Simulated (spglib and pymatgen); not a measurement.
Data:

```yaml
crystal:
  lattice:
    - [0.00000, 5.02280, 5.02280]
    - [5.02280, 0.00000, 5.02280]
    - [5.02280, 5.02280, 0.00000]
  atoms:
    - { symbol: Sc, position: [0.25000, 0.25000, 0.25000] }
    - { symbol: Sc, position: [0.75000, 0.75000, 0.75000] }
    - { symbol: Be, position: [0.29275, 0.06247, 0.93753] }
    - { symbol: Be, position: [0.70725, 0.93753, 0.06247] }
    - { symbol: Be, position: [0.79275, 0.56247, 0.20725] }
    - { symbol: Be, position: [0.20725, 0.43753, 0.79275] }
    - { symbol: Be, position: [0.06247, 0.29275, 0.70725] }
    - { symbol: Be, position: [0.93753, 0.70725, 0.29275] }
    - { symbol: Be, position: [0.56247, 0.79275, 0.43753] }
    - { symbol: Be, position: [0.43753, 0.20725, 0.56247] }
    - { symbol: Be, position: [0.93753, 0.29275, 0.06247] }
    - { symbol: Be, position: [0.06247, 0.70725, 0.93753] }
    - { symbol: Be, position: [0.20725, 0.79275, 0.56247] }
    - { symbol: Be, position: [0.79275, 0.20725, 0.43753] }
    - { symbol: Be, position: [0.70725, 0.06247, 0.29275] }
    - { symbol: Be, position: [0.29275, 0.93753, 0.70725] }
    - { symbol: Be, position: [0.43753, 0.56247, 0.79275] }
    - { symbol: Be, position: [0.56247, 0.43753, 0.20725] }
    - { symbol: Be, position: [0.06247, 0.93753, 0.29275] }
    - { symbol: Be, position: [0.93753, 0.06247, 0.70725] }
    - { symbol: Be, position: [0.56247, 0.20725, 0.79275] }
    - { symbol: Be, position: [0.43753, 0.79275, 0.20725] }
    - { symbol: Be, position: [0.29275, 0.70725, 0.06247] }
    - { symbol: Be, position: [0.70725, 0.29275, 0.93753] }
    - { symbol: Be, position: [0.79275, 0.43753, 0.56247] }
    - { symbol: Be, position: [0.20725, 0.56247, 0.43753] }
    - { symbol: Be, position: [0.00000, 0.00000, 0.00000] }
    - { symbol: Be, position: [0.50000, 0.50000, 0.50000] }
```

Reduce this cell to its standard setting and name the space group.

Cubic, point group m-3m, Pearson symbol cF112; the primitive cell holds 28 atoms. Sites, in one of the equivalent choices of origin:

Space group Fm-3c (No. 226); a = b = c = 10.0456 Å, α = β = γ = 90.00°

```json
[
 {"atom": "Sc", "site": "8a", "symmetry": "432", "x": "0.2500", "y": "0.2500", "z": "0.2500"},
 {"atom": "Be", "site": "96i", "symmetry": "m..", "x": "0.0000", "y": "0.1776", "z": "0.1151"},
 {"atom": "Be", "site": "8b", "symmetry": "m-3.", "x": "0.0000", "y": "0.0000", "z": "0.0000"}
]
```

Structure: Materials Project mp-972891, relaxed with DFT. Analysis: spglib and pymatgen, 0.01 Å.
